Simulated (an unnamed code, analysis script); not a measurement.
# CsEuCl3: magnetic anisotropy by several levels

Aim: the energy of CsEuCl3 against the direction of its moments, and how it hangs on mesh and method.

Method: PBE with U = 4.2 eV on Eu f, PAW set soft_2, in the unnamed code.

## (1) Starting point

Symmetry: P4mm, No. 99, tetragonal system. The conventional cell has a = 5.588 Å, b = 5.588 Å, c = 5.619 Å, α = 90.00°, β = 90.00°, γ = 90.00°. Nearest to Cs lie 12 Cl at 3.95 to 3.96 Å. Eu has 6 Cl at 2.60 to 3.02 Å nearest. Cl has 2 Eu at 2.60 to 3.02 Å and 4 Cs at 3.95 Å nearest. Cl has 2 Eu at 2.79 Å and 4 Cs at 3.96 Å nearest. Farther neighbours and most contacts between anions are not listed.

## (2) The collinear state

The work starts on two spin channels, which tell the size of the moments.

input.yaml reads:

```yaml
crystal:
  lattice:
    - [5.588, 0.0, 0.0]
    - [0.0, 5.588, 0.0]
    - [0.0, 0.0, 5.619]
  atoms:
    - { symbol: Cs, position: [0.0, 0.0, 0.0] }
    - { symbol: Eu, position: [0.5, 0.5, 0.512], spin: 7.0 }
    - { symbol: Cl, position: [0.5, 0.5, 0.974] }
    - { symbol: Cl, position: [0.0, 0.5, 0.5] }
    - { symbol: Cl, position: [0.5, 0.0, 0.5] }
magnetization:
  spin_polarized: true
kpoints:
  mp_grid: { grid: [4, 4, 4] }
hamiltonian:
  xc: pbe
  hubbard: { sites: [{ species: Eu, l: f, u_eff: 4.2 }] }
scf:
  occupations: { method: fermi_dirac, width: 0.05 }
  max_iter: 120
  convergence: { dr2_threshold: 1.0e-08 }
```

On the command line:

```bash
> dft run input.yaml --threads 1 --pin off --max-ram 3072MiB --backend cpu --events-out ev --progress --plain --runs-dir out
```

Numbers of over 12 decimals in the logs are rounded to 6 here.

The log of the run:

```text
Cs: projections on atomic orbitals take those of the free atom [Kr 4d10] 5s2 5p6 6s1, of charge +0.00 (hamiltonian.pseudopotentials.projection_atoms); the dataset's partial waves leave at most 8.5e-6 of an orbital's norm unspanned inside its sphere
Eu: projections on atomic orbitals take those of the free atom [Kr 4d10] 4f7 5s2 5p6 5d0 6s2, of charge +0.00 (hamiltonian.pseudopotentials.projection_atoms); the dataset's partial waves leave at most 1.0e-3 of an orbital's norm unspanned inside its sphere
Cl: projections on atomic orbitals take those of the free atom [Ne] 3s2 3p5, of charge +0.00 (hamiltonian.pseudopotentials.projection_atoms); the dataset's partial waves leave at most 2.1e-7 of an orbital's norm unspanned inside its sphere
Engine: dft, aarch64-unknown-linux-gnu
Pseudopotentials: kind: paw
Pseudopotential: Cs, paw, valence charge 9, recommended cutoff 420 eV (normal), Cs.paw
Pseudopotential: Eu, paw, valence charge 17, recommended cutoff 420 eV (normal), Eu.paw
Pseudopotential: Cl, paw, valence charge 7, recommended cutoff 420 eV (normal), Cl.paw
Functional definition: PBE
  parameter kappa = 0.804
  parameter beta = 0.066725
  exchange = pbe_x(kappa = kappa, mu = beta*pi^2/3)
  correlation = pbe_c(beta = beta)
Crystal: 5 atoms, lattice volume = 175.457 Å³
Basis set: ecut = 420 eV, 3407 PW (Γ)
Bands: 37, of which v1, the nominal top of the filled ones, is band 24 counted from 1 (23 counted from 0)
Symmetry: 8 space group operations
Space group: P4mm (ITA 99), of the structure as read, at distance tolerance 5.6e-5 Å
Magnetic group: BNS 99.163 (UNI 823), of the structure as read, at distance tolerance 5.6e-5 Å
k-points: 18 of 64 (time reversal used)
Non-local potential: Cs, projectors of the file, l = 0: 3, l = 1: 2, l = 2: 2, l = 3: 2
Non-local potential: Eu, projectors of the file, l = 0: 3, l = 1: 2, l = 2: 2, l = 3: 3
Non-local potential: Cl, projectors of the file, l = 0: 2, l = 1: 2, l = 2: 2
PAW form: soft (Blöchl's): semilocal exchange-correlation on the pseudo side does not see the compensation charge
PAW one-centre angular grid: Cs, 194 points (default); XC on 64 Gauss nodes
PAW one-centre angular grid: Eu, 590 points (default); XC on 64 Gauss nodes
PAW one-centre angular grid: Cl, 110 points (default); XC on 64 Gauss nodes
Initial density: superposition of atomic densities (chi_scale 0.1, normalization cell, long waves kept (reshape's long-wave potential 0.01 eV rms))
Initial wavefunctions: pseudopotential atomic-orbital guess
Functional: x = pbe(κ = 0.804, μ = 0.219515), c = pbe(β = 0.066725)
SCF iter   1: F=—  HF=-17685.682665 eV  |F-HF|=—  |Δ(HF+E_count)|=         —  Δρ=3.60e-2 (↑3.60e-2 ↓2.10e-2)  dr2=4.26e0  dr2_m=5.99e-1  M=6.971 μB ∫|m|=7.066 μB  β_m=0.30  ethr=3.10e-3  ⟨swp⟩=7.0  Hψ=6490  notcnv=0  defer=11
preconditioner: auto → Resta (q_TF=auto, 2.191 Å⁻¹)  ε∞=3.5  [insulator: Δε(μ)=0.251 eV  Ē_g=10.876 eV  σ=0.050 eV  W_gap=0.84  n_scr=26 (ndim 8)  ℏωp=17.1 eV  f_vac=0.009  D(μ)=0.09/eV (n_scr^D=0)  ε∞_Penn≈3.5]
spin=Collinear: Resta preconditioning applied to the charge; magnetization (m = ρ↑ − ρ↓) channel mixes plain (no charge-response kernel on spin).
SCF iter   2: F=—  HF=-17685.629274 eV  |F-HF|=—  |Δ(HF+E_count)|=   5.34e-2  Δρ=2.39e-2 (↑2.39e-2 ↓1.36e-2)  dr2=1.93e0  dr2_m=2.80e-1  M=7.000 μB ∫|m|=7.079 μB  β_m=0.52  ethr=3.10e-3  ⟨swp⟩=4.1  Hψ=3376  notcnv=0  defer=1
SCF iter   3: F=—  HF=-17686.742101 eV  |F-HF|=—  |Δ(HF+E_count)|=    1.11e0  Δρ=5.18e-3 (↑5.18e-3 ↓3.37e-3)  dr2=1.45e-1  dr2_m=1.27e-2  M=7.000 μB ∫|m|=7.070 μB  β_m=0.69  ethr=3.10e-3  ⟨swp⟩=4.1  Hψ=4179  notcnv=0
SCF iter   4: F=—  HF=-17686.732893 eV  |F-HF|=—  |Δ(HF+E_count)|=   9.21e-3  Δρ=5.63e-3 (↑5.63e-3 ↓1.45e-3)  dr2=7.78e-2  dr2_m=1.14e-2  M=7.000 μB ∫|m|=7.086 μB  β_m=0.63  ethr=3.08e-4  ⟨swp⟩=5.2  Hψ=3650  notcnv=0  defer=4
SCF iter   5: F=—  HF=-17686.739563 eV  |F-HF|=—  |Δ(HF+E_count)|=   6.67e-3  Δρ=7.60e-4 (↑7.53e-4 ↓7.60e-4)  dr2=6.35e-3  dr2_m=4.49e-5  M=7.000 μB ∫|m|=7.084 μB  β_m=0.82  ethr=1.66e-4  ⟨swp⟩=5.4  Hψ=3512  notcnv=0  defer=4
SCF iter   6: F=—  HF=-17686.743349 eV  |F-HF|=—  |Δ(HF+E_count)|=   3.79e-3  Δρ=4.93e-4 (↑4.93e-4 ↓2.11e-4)  dr2=9.01e-4  dr2_m=7.70e-5  M=7.000 μB ∫|m|=7.084 μB  β_m=0.80  ethr=1.35e-5  ⟨swp⟩=2.8  Hψ=2679  notcnv=0
SCF iter   7: F=—  HF=-17686.743849 eV  |F-HF|=—  |Δ(HF+E_count)|=   5.01e-4  Δρ=2.93e-4 (↑2.93e-4 ↓4.28e-5)  dr2=1.66e-4  dr2_m=3.43e-5  M=7.000 μB ∫|m|=7.084 μB  β_m=0.90  ethr=1.92e-6  ⟨swp⟩=2.8  Hψ=2367  notcnv=0
Initial density: handed on by an earlier stage of this run
iter 1 solved again at ethr=3.91e-7 eV; its pass at ethr=2.13e-6 eV (dr2=1.84e-4 eV) is discarded
SCF iter   1: F=—  HF=-17686.743850 eV  |F-HF|=—  |Δ(HF+E_count)|=         —  Δρ=2.99e-4 (↑2.99e-4 ↓4.28e-5)  dr2=1.71e-4  dr2_m=3.58e-5  M=7.000 μB ∫|m|=7.084 μB  ethr=3.91e-7  ⟨swp⟩=2.8  Hψ=11291  notcnv=0
iteration 1: the SCF starts in the orbital order of the open f shells that the search before it chose, by its bands or by converging an SCF in each of two, with that order's moments; no other order was found more than 0.2 meV higher (one found slightly lower counts as degenerate)
preconditioner: auto → Resta (q_TF=auto, 2.191 Å⁻¹)  ε∞=3.0  [insulator: Δε(μ)=2.388 eV  Ē_g=12.943 eV  σ=0.050 eV  W_gap=1.00  n_scr=26 (ndim 8)  ℏωp=18.4 eV  f_vac=0.065  D(μ)=0.00/eV (n_scr^D=0)  ε∞_Penn≈3.0]
spin=Collinear: Resta preconditioning applied to the charge; magnetization (m = ρ↑ − ρ↓) channel mixes plain (no charge-response kernel on spin).
SCF iter   2: F=—  HF=-17686.744125 eV  |F-HF|=—  |Δ(HF+E_count)|=   2.74e-4  Δρ=5.09e-4 (↑5.09e-4 ↓1.09e-4)  dr2=6.21e-4  dr2_m=7.34e-5  M=7.000 μB ∫|m|=7.085 μB  β_m=0.30  ethr=3.64e-7  ⟨swp⟩=3.3  Hψ=2723  notcnv=0
SCF iter   3: F=—  HF=-17686.743873 eV  |F-HF|=—  |Δ(HF+E_count)|=   2.51e-4  Δρ=1.06e-4 (↑1.06e-4 ↓4.64e-5)  dr2=5.67e-5  dr2_m=1.82e-6  M=7.000 μB ∫|m|=7.085 μB  β_m=0.33  ethr=3.64e-7  ⟨swp⟩=2.5  Hψ=2513  notcnv=0
SCF iter   4: F=—  HF=-17686.743857 eV  |F-HF|=—  |Δ(HF+E_count)|=   1.67e-5  Δρ=2.20e-5 (↑1.50e-5 ↓2.20e-5)  dr2=6.28e-6  dr2_m=1.36e-7  M=7.000 μB ∫|m|=7.084 μB  β_m=0.59  ethr=1.21e-7  ⟨swp⟩=2.2  Hψ=2266  notcnv=0
SCF iter   5: F=—  HF=-17686.743853 eV  |F-HF|=—  |Δ(HF+E_count)|=   3.44e-6  Δρ=7.54e-6 (↑7.54e-6 ↓4.05e-6)  dr2=3.28e-7  dr2_m=2.48e-8  M=7.000 μB ∫|m|=7.084 μB  β_m=0.80  ethr=1.34e-8  ⟨swp⟩=2.3  Hψ=2110  notcnv=0
SCF iter   6: F=—  HF=-17686.743853 eV  |F-HF|=—  |Δ(HF+E_count)|=   2.58e-9  Δρ=2.36e-6 (↑2.36e-6 ↓1.57e-6)  dr2=4.27e-8  dr2_m=6.10e-10  M=7.000 μB ∫|m|=7.084 μB  β_m=0.77  ethr=6.98e-10  ⟨swp⟩=2.1  Hψ=2169  notcnv=0
SCF iter   7: F=-17686.743853 eV  HF=-17686.743853 eV  |F-HF|=1.00e-9  |Δ(HF+E_count)|=   9.98e-9  Δρ=4.50e-7 (↑4.50e-7 ↓3.82e-7)  dr2=1.90e-9  dr2_m=2.19e-11  M=7.000 μB ∫|m|=7.084 μB  ethr=2.13e-11  ⟨swp⟩=6.7  Hψ=4665  notcnv=0
SCF 1 converged in 7 iterations: F = -17686.743853 eV  dr2 = 1.90e-9
  greatest PAW one-centre occupation: 1.000 electrons in one spin orbital (limit 2), on the Eu atom at site 1 (counted from 0), in its partial waves of l = 0
SCF converged after 14 iterations (7 of them in the search for the orbital order of the open f shells)
Magnetization: 7.0000 μB (27.0000 up, 20.0000 down)
Absolute magnetization: 7.0845 μB (∫|ρ↑−ρ↓|, with the PAW one-centre terms)
Spin contamination: 0.0064 ħ² per cell (⟨S²⟩ above its minimum at these occupations)
Per-site moments (μB) at R_I (Å): [(0.00151507, 1.631030), (6.765115, 1.070841), (-0.012566, 1.070841), (-0.011169, 1.152861), (-0.011169, 1.152861)]
Free energy (F): -17686.743853 eV
Harris-Foulkes:  -17686.743853 eV  (|F-HF|=1.00e-9)
Internal energy: -17686.743853 eV  (E = F + TS)
E sigma→0 (E₀):  -17686.743853 eV
Fermi energy:    6.189263 eV
--- Per-component energies (eV) ---
  E_band       = -202.732171
  E_kinetic    = 979.339537
  E_local      = -3903.704151  (includes V_loc(G=0)·N_el)
  E_nonlocal   = 596.917216
  E_hartree    = 1538.298524
  E_xc         = -674.604060
  E_vxc        = -697.508957  (∫ρ·V_xc dr)
  E_hubbard    = 0.083620  (on-site DFT+U / exact-exchange correction)
  E_vhub       = -14.543580  (the Hubbard potential's part of the band-sum identity)
  E_paw        = -13437.178919  (= ΣΔE_a)
  E_vpaw       = -239.829229  (= ΣTr[D̂ρ^β])
  E_aug_tail   = 0.000267  (compensation charges beyond the density's cutoff)
  E_ewald      = -2785.895888
  E_smearing   = -0.000000  (= −TS)
  E_closure    = 0.000000  (closes the sum)
  Σ components = -17686.743853   (vs F -17686.743853, Δ=0.00e0)
--- Band table (eV; the first three rows and the last of 36) ---
  k-point 0 ↑: bands = [... 20 lower, 4.6425, 4.7428, 4.7448, 4.7448, 4.9135, 4.9145, 4.9145, 7.3183, ... 9 higher]
  k-point 1 ↑: bands = [... 20 lower, 4.6385, 4.6992, 4.6992, 4.7433, 4.7923, 4.8867, 4.8867, 7.7648, ... 9 higher]
  k-point 2 ↑: bands = [... 20 lower, 4.6345, 4.6543, 4.6543, 4.7247, 4.7439, 4.8733, 4.8733, 7.8944, ... 9 higher]
  k-point 17 ↓: bands = [... 20 lower, 9.0383, 9.0639, 9.0639, 9.4289, 11.0825, 11.0848, 11.0848, 11.1278, ... 9 higher]
Occupation matrices written to <dir>
```

It took 91 s on 1 thread of Arm Neoverse N1, shared host; peak memory 0.55 GiB.

In the SCF lines HF is the Harris–Foulkes energy and dr2 the Hartree energy of the density residual, in eV; the loop may stop once dr2 is under the threshold and the program's other checks hold. Hψ counts applications of the Hamiltonian.

Spin moment in the atom's sphere by atom:

| atom | spin moment in the atom's sphere (μB) |
| --- | --- |
| Cs1 | 0.00 |
| Eu2 | 6.77 |
| Cl3 | -0.01 |
| Cl4 | -0.01 |
| Cl5 | -0.01 |

Tables count atoms from 1; parts of the log count from 0.

The run ends ferromagnetic, with a net moment of 7 μB a cell. With one Eu atom carrying the moment, parallel order of its images is forced by the cell, not found.

The folder named start holds the saved collinear state.

## (3) Moments along [001], mesh 3×3×3

Spin–orbit coupling ties the moments to the lattice. One self-consistent run is made for each direction, alike in all else, and the energies are subtracted.

input.yaml, the sections that differ from step 2:

```yaml
crystal:
  lattice:
    - [5.588, 0.0, 0.0]
    - [0.0, 5.588, 0.0]
    - [0.0, 0.0, 5.619]
  atoms:
    - { symbol: Cs, position: [0.0, 0.0, 0.0] }
    - { symbol: Eu, position: [0.5, 0.5, 0.512], spin: 6.77, spin_axis: [0.0, 0.0, 1.0] }
    - { symbol: Cl, position: [0.5, 0.5, 0.974] }
    - { symbol: Cl, position: [0.0, 0.5, 0.5] }
    - { symbol: Cl, position: [0.5, 0.0, 0.5] }
kpoints:
  mp_grid: { grid: [3, 3, 3] }
basis:
  ecutwfc: 420.0
magnetization:
  noncollinear: true
  spin_orbit: true
output:
  hubbard: { sites: [{ species: Eu, l: f }] }
  write_density: true
  write_potential: true
  elf: true
  volumetric_format: npy
checkpoint:
  read: start
  write: ck
  compress: false
  write_wavefunctions: false
  write_every: 100000
# hamiltonian, scf: as in step 2
```

The log of the run:

```text
Warning: checkpoint.read: spin treatment differs: saved collinear, current noncollinear; the saved charge density seeds this run and the saved magnetisation is carried along the axis that this deck's starting moments share; the saved density holds an absolute magnetisation of 7.1e0 μB; saved orbitals are not carried; the saved PAW projector densities are carried along that axis; the saved DFT+U occupations are carried along that axis
[...]
band count auto-derived: 62, from the close of a first SCF at 58 (N_el = 47.0; filled up to band 47; 58 by the electrons, moments and atoms)
[...]
Crystal: 5 atoms, lattice volume = 175.457 Å³
Basis set: ecut = 420 eV, 3407 PW (Γ)
Bands: 58, of which v1, the nominal top of the filled ones, is band 47 counted from 1 (46 counted from 0)
Symmetry: 4 space group operations + 4 with time reversal
[...]
k-points: 6 of 27 (time reversal used)
Projection manifold: j_resolved (fully-relativistic pseudo-atomic orbitals)
[...]
Starting moments: Σ|m| = 6.77 μB on 1 of 5 sites; this step starts from the density that it was given
[...]
SCF iter   1: F=—  HF=-17700.206878 eV  |F-HF|=—  |Δ(HF+E_count)|=         —  Δρ=2.93e-3  dr2=3.97e-3  dr2_m=8.18e-4  ethr=7.35e-6  |M|=6.99e0 ∫|m|=7.07e0 μB  |m|>n=0.0e0 m-floor=0.0e0 τ_xc=0.0e0 mc-row=0.0e0  β_m=0.30  ⟨swp⟩=4.5  Hψ=3997  notcnv=0
[...]
spin=Noncollinear: Resta preconditioning applied to the charge; magnetization (m_x, m_y, m_z) channels mix plain (no charge-response kernel on spin).
SCF iter   2: F=—  HF=-17700.218936 eV  |F-HF|=—  |Δ(HF+E_count)|=   1.21e-2  Δρ=2.20e-3  dr2=2.51e-3  dr2_m=7.39e-4  ethr=7.35e-6  |M|=6.98e0 ∫|m|=7.07e0 μB  |m|>n=0.0e0 m-floor=0.0e0 τ_xc=1.3e-4 mc-row=0.0e0  β_m=0.55  ⟨swp⟩=2.0  Hψ=639  notcnv=0
[...]
SCF iter   9: F=-17700.248211 eV  HF=-17700.248211 eV  |F-HF|=4.08e-9  |Δ(HF+E_count)|=   1.72e-8  Δρ=1.71e-6  dr2=5.76e-9  dr2_m=3.32e-10  ethr=2.13e-11  |M|=6.96e0 ∫|m|=7.04e0 μB  |m|>n=0.0e0 m-floor=0.0e0 τ_xc=6.0e-4 mc-row=0.0e0  ⟨swp⟩=3.7  Hψ=1281  notcnv=0
SCF 1, on 58 bands, converged in 9 iterations: F = -17700.248211 eV; the run's SCF on all bands comes behind
[...]
The result of the SCF on 58 bands, without forces or a stress, told ahead of the SCF on all bands, whose result is the run's:
SCF converged after 9 iterations
Magnetization: |M| = 6.9585 μB,  M = (+0.0000, +0.0000, +6.9585) μB
Absolute magnetization: 7.0414 μB (∫|m|, with the PAW one-centre terms)
  site 0: m = (-0.0000, -0.0000, +0.0016) μB, |m| = 0.0016 μB  (R = 1.63 Å)
  site 1: m = (-0.0000, +0.0000, +6.7198) μB, |m| = 6.7198 μB  (R = 1.07 Å)
  site 2: m = (+0.0000, -0.0000, -0.0123) μB, |m| = 0.0123 μB  (R = 1.07 Å)
  site 3: m = (+0.0000, +0.0000, -0.0109) μB, |m| = 0.0109 μB  (R = 1.15 Å)
  site 4: m = (-0.0000, +0.0000, -0.0109) μB, |m| = 0.0109 μB  (R = 1.15 Å)
Free energy (F): -17700.248211 eV
[...]
Internal energy: -17700.248211 eV  (E = F + TS)
E sigma→0 (E₀):  -17700.248211 eV
Fermi energy:    6.291131 eV
[...]
--- Hubbard shell moments (per corrected site; Tr N, ν in electrons; μ in μ_B) ---
  shell 0: Tr N=7.0048  μ_S=(-0.0000, -0.0000, +6.9220)  μ_L=(+0.0000, +0.0000, +0.0145)  μ=(+0.0000, +0.0000, +6.9365)  ν=0.1925 along (-0.000, +0.000, +1.000)
--- Band table (eV; the first three rows and the last of 6) ---
  k-point 0: bands = [... 43 lower, 4.9427, 4.9702, 4.9774, 5.1982, 7.3183, 7.3833, 7.6467, 7.6556, ... 7 higher]
  k-point 1: bands = [... 43 lower, 4.8124, 4.8761, 4.9406, 5.1902, 7.8184, 8.3076, 8.3784, 8.3860, ... 7 higher]
  k-point 2: bands = [... 43 lower, 4.8719, 4.9238, 4.9550, 5.1051, 7.8530, 8.2967, 8.3776, 8.4077, ... 7 higher]
  k-point 5: bands = [... 43 lower, 4.7389, 4.8107, 4.8784, 5.0072, 8.8427, 8.9856, 9.0763, 9.1023, ... 7 higher]
Bands: 62, of which v1, the nominal top of the filled ones, is band 47 counted from 1 (46 counted from 0)
Projection manifold: j_resolved (fully-relativistic pseudo-atomic orbitals)
[...]
SCF iter   1: F=—  HF=-17700.248291 eV  |F-HF|=—  |Δ(HF+E_count)|=         —  Δρ=3.89e-6  dr2=2.07e-8  dr2_m=1.70e-9  ethr=1.81e-6  |M|=6.96e0 ∫|m|=7.04e0 μB  |m|>n=0.0e0 m-floor=0.0e0 τ_xc=6.0e-4 mc-row=0.0e0  β_m=0.30  ⟨swp⟩=4.7  Hψ=4189  notcnv=0
eigensolver tolerance schedule: the retry pair's looser diagonalisation over-reported the residual by 41129.43 of it (diagonalisation noise at an unbounded share of the residual, at the tolerance the schedule requests for it); recorded, not acted on — ethr = c·dr2/N_el stays at c = 1.0e-1
[...]
SCF iter   2: F=—  HF=-17700.248211 eV  |F-HF|=—  |Δ(HF+E_count)|=   7.97e-5  Δρ=2.77e-6  dr2=1.46e-8  dr2_m=7.22e-10  ethr=4.40e-11  |M|=6.96e0 ∫|m|=7.04e0 μB  |m|>n=0.0e0 m-floor=0.0e0 τ_xc=6.0e-4 mc-row=0.0e0  β_m=0.26  ⟨swp⟩=5.8  Hψ=1378  notcnv=0
SCF iter   3: F=-17700.248211 eV  HF=-17700.248211 eV  |F-HF|=5.45e-9  |Δ(HF+E_count)|=   2.88e-9  Δρ=1.87e-6  dr2=6.72e-9  dr2_m=2.35e-10  ethr=2.13e-11  |M|=6.96e0 ∫|m|=7.04e0 μB  |m|>n=0.0e0 m-floor=0.0e0 τ_xc=6.0e-4 mc-row=0.0e0  ⟨swp⟩=9.3  Hψ=1997  notcnv=0
SCF 2 converged in 3 iterations: F = -17700.248211 eV  dr2 = 6.72e-9
SCF converged after 12 iterations (9 of them on 58 bands)
Magnetization: |M| = 6.9585 μB,  M = (-0.0000, +0.0000, +6.9585) μB
Absolute magnetization: 7.0414 μB (∫|m|, with the PAW one-centre terms)
  site 0: m = (-0.0000, +0.0000, +0.0016) μB, |m| = 0.0016 μB  (R = 1.63 Å)
  site 1: m = (-0.0000, +0.0000, +6.7198) μB, |m| = 6.7198 μB  (R = 1.07 Å)
  site 2: m = (+0.0000, +0.0000, -0.0123) μB, |m| = 0.0123 μB  (R = 1.07 Å)
  site 3: m = (-0.0000, -0.0000, -0.0109) μB, |m| = 0.0109 μB  (R = 1.15 Å)
  site 4: m = (+0.0000, -0.0000, -0.0109) μB, |m| = 0.0109 μB  (R = 1.15 Å)
Free energy (F): -17700.248211 eV
[...]
Internal energy: -17700.248211 eV  (E = F + TS)
E sigma→0 (E₀):  -17700.248211 eV
Fermi energy:    6.291117 eV
[...]
--- Hubbard shell moments (per corrected site; Tr N, ν in electrons; μ in μ_B) ---
  shell 0: Tr N=7.0048  μ_S=(-0.0000, +0.0000, +6.9220)  μ_L=(+0.0000, +0.0000, +0.0145)  μ=(+0.0000, +0.0000, +6.9365)  ν=0.1925 along (-0.000, +0.000, +1.000)
--- Band table (eV; the first three rows and the last of 6) ---
  k-point 0: bands = [... 43 lower, 4.9426, 4.9702, 4.9774, 5.1982, 7.3183, 7.3833, 7.6467, 7.6556, ... 11 higher]
  k-point 1: bands = [... 43 lower, 4.8124, 4.8761, 4.9406, 5.1902, 7.8184, 8.3076, 8.3784, 8.3860, ... 11 higher]
  k-point 2: bands = [... 43 lower, 4.8718, 4.9238, 4.9550, 5.1051, 7.8530, 8.2967, 8.3776, 8.4077, ... 11 higher]
  k-point 5: bands = [... 43 lower, 4.7389, 4.8107, 4.8784, 5.0072, 8.8427, 8.9856, 9.0763, 9.1023, ... 11 higher]
Occupation matrices written to <dir>
--- Occupation matrices: 1 shell (run DFT+U table (all-electron-ortho-atomic); ε = 1.68e-3) ---
  Eu1 f_4F: site group C4v (4mm)
  Eu1 f_4F spinor Tr n = 7.0048  λ = 0.000 0.002 0.002 0.002 0.005 0.005 0.006 0.996 0.996 0.996 0.998 0.998 0.998 0.999  [xyz 1.00 (A2u 1.00) E3/2(1.00) | 3× z(x2-y2) 0.33 (T2u 1.00) E3/2(0.67) | 3× z3 0.33 (T1u 1.00) E1/2(0.67) | 3× z3 0.33 (T1u 0.99) E1/2(0.67) | 4× xyz 0.25 (T2u 0.74) E3/2(0.75)]
  Tr n, λ and their labels are of the run-group-symmetrised matrices; stabiliser: 8 of 16 elements of G0×{1,Θ} (closed), max defect 3.7e-15 at τ = 3.6e-4
```

The job ended after 1.9 min (1 thread; peak memory 0.87 GiB).

It ends ferromagnetic, with 6.72 μB on the largest site. The orbital moment of Eu no. 2 has a size of 0.015 μB.

Orbital moment of the d or f shell by atom:

| atom | x (μB) | y (μB) | z (μB) | size |
| --- | --- | --- | --- | --- |
| Eu2 | 0.0000 | 0.0000 | 0.0145 | 0.0145 |

## (4) Moments along [100], mesh 3×3×3

input.yaml, the sections that differ from step 3:

```yaml
crystal:
  lattice:
    - [5.588, 0.0, 0.0]
    - [0.0, 5.588, 0.0]
    - [0.0, 0.0, 5.619]
  atoms:
    - { symbol: Cs, position: [0.0, 0.0, 0.0] }
    - { symbol: Eu, position: [0.5, 0.5, 0.512], spin: 6.77, spin_axis: [1.0, 0.0, 0.0] }
    - { symbol: Cl, position: [0.5, 0.5, 0.974] }
    - { symbol: Cl, position: [0.0, 0.5, 0.5] }
    - { symbol: Cl, position: [0.5, 0.0, 0.5] }
output:
  hubbard: { sites: [{ species: Eu, l: f }] }
# kpoints, hamiltonian, scf, basis, magnetization, checkpoint: as in step 3
```

The log of the run:

```text
[...]
Crystal: 5 atoms, lattice volume = 175.457 Å³
Basis set: ecut = 420 eV, 3407 PW (Γ)
Bands: 58, of which v1, the nominal top of the filled ones, is band 47 counted from 1 (46 counted from 0)
Symmetry: 2 space group operations + 2 with time reversal
[...]
k-points: 12 of 27 (time reversal used)
[...]
k-point 1: bands = [... 43 lower, 4.8728, 4.9251, 4.9583, 5.1039, 7.8193, 8.3074, 8.3785, 8.3857, ... 11 higher]
  k-point 2: bands = [... 43 lower, 4.8712, 4.9213, 4.9530, 5.0970, 7.8496, 8.3010, 8.3767, 8.4090, ... 11 higher]
  k-point 11: bands = [... 43 lower, 4.7399, 4.8108, 4.8809, 5.0171, 8.8454, 8.9864, 9.0802, 9.1042, ... 11 higher]
Occupation matrices written to <dir>
[...]
Eu1 f_4F: site group C4v (4mm)
[...]
[key lines of the parts left out:]
SCF converged after 12 iterations (9 of them on 58 bands)
Magnetization: |M| = 6.9585 μB,  M = (+6.9585, -0.0000, -0.0000) μB
Free energy (F): -17700.248262 eV
Fermi energy:    6.289594 eV
```

It took 3.3 min on 1 thread; peak memory 0.97 GiB.

It ends ferromagnetic, with 6.72 μB on the largest site. The orbital moment of Eu no. 2 has a size of 0.014 μB.

(Part 1 of 2 ends here.)

[Logs and program files are shortened in this print: banners, set-up blocks, solver, clock and traceback lines can be left out without a mark of their own.]

[Logs are printed without paths, hosts, clocks, repeated set-up lines and the standing remarks that a program may print on its own settings, such as how far it seeks lower states.]

[Hosts, paths, dates, database ids (printed as entryN), source tags and the programs' standing remarks are cut or masked in the printed files.]
